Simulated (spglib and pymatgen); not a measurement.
```cif
data_Au2Li6
_chemical_formula_sum 'Li6 Au2'
_space_group_name_H-M_alt 'I4/mmm'
_space_group_IT_number 139
_space_group_name_Hall '-I 4 2'
_cell_length_a 4.05210
_cell_length_b 4.05210
_cell_length_c 7.60214
_cell_angle_alpha 90.000
_cell_angle_beta 90.000
_cell_angle_gamma 90.000
loop_
_atom_site_label
_atom_site_type_symbol
_atom_site_symmetry_multiplicity
_atom_site_Wyckoff_symbol
_atom_site_fract_x
_atom_site_fract_y
_atom_site_fract_z
_atom_site_occupancy
Li1 Li 4 d 0.00000 0.50000 0.25000 1
Li2 Li 2 b 0.00000 0.00000 0.50000 1
Au1 Au 2 a 0.00000 0.00000 0.00000 1
```

List the strongest reflections for Ag Kα radiation (λ = 0.560885 Å).

Simulated powder pattern, Ag Kα, λ = 0.560885 Å (kinematic, ideal powder, no thermal factors, no anomalous dispersion; the 30 strongest lines at most, above 1 %, up to 2θ = 30°):

```json
[
 {"2θ (°)": "8.46", "I/Imax (%)": "29", "hkl": "(002)"},
 {"2θ (°)": "9.00", "I/Imax (%)": "100", "hkl": "(101)"},
 {"2θ (°)": "11.23", "I/Imax (%)": "30", "hkl": "(110)"},
 {"2θ (°)": "14.08", "I/Imax (%)": "41", "hkl": "(112)"},
 {"2θ (°)": "15.00", "I/Imax (%)": "28", "hkl": "(103)"},
 {"2θ (°)": "15.91", "I/Imax (%)": "15", "hkl": "(200)"},
 {"2θ (°)": "16.97", "I/Imax (%)": "6.3", "hkl": "(004)"},
 {"2θ (°)": "18.05", "I/Imax (%)": "17", "hkl": "(202)"},
 {"2θ (°)": "18.31", "I/Imax (%)": "33", "hkl": "(211)"},
 {"2θ (°)": "20.40", "I/Imax (%)": "12", "hkl": "(114)"},
 {"2θ (°)": "21.94", "I/Imax (%)": "20", "hkl": "(213)"},
 {"2θ (°)": "22.58", "I/Imax (%)": "5.6", "hkl": "(220)"},
 {"2θ (°)": "22.72", "I/Imax (%)": "9.0", "hkl": "(105)"},
 {"2θ (°)": "23.35", "I/Imax (%)": "10", "hkl": "(204)"},
 {"2θ (°)": "24.15", "I/Imax (%)": "7.6", "hkl": "(222)"},
 {"2θ (°)": "24.35", "I/Imax (%)": "7.4", "hkl": "(301)"},
 {"2θ (°)": "25.28", "I/Imax (%)": "6.6", "hkl": "(310)"},
 {"2θ (°)": "25.58", "I/Imax (%)": "1.6", "hkl": "(006)"},
 {"2θ (°)": "26.71", "I/Imax (%)": "13", "hkl": "(312)"},
 {"2θ (°)": "27.22", "I/Imax (%)": "5.3", "hkl": "(303)"},
 {"2θ (°)": "27.86", "I/Imax (%)": "9.8", "hkl": "(215)"},
 {"2θ (°)": "28.01", "I/Imax (%)": "5.8", "hkl": "(116)"},
 {"2θ (°)": "28.38", "I/Imax (%)": "5.6", "hkl": "(224)"},
 {"2θ (°)": "29.22", "I/Imax (%)": "8.5", "hkl": "(321)"}
]
```

Coordinates from mp-1185200 of the Materials Project (computed, not measured). By spglib and pymatgen, symprec 0.01 Å.
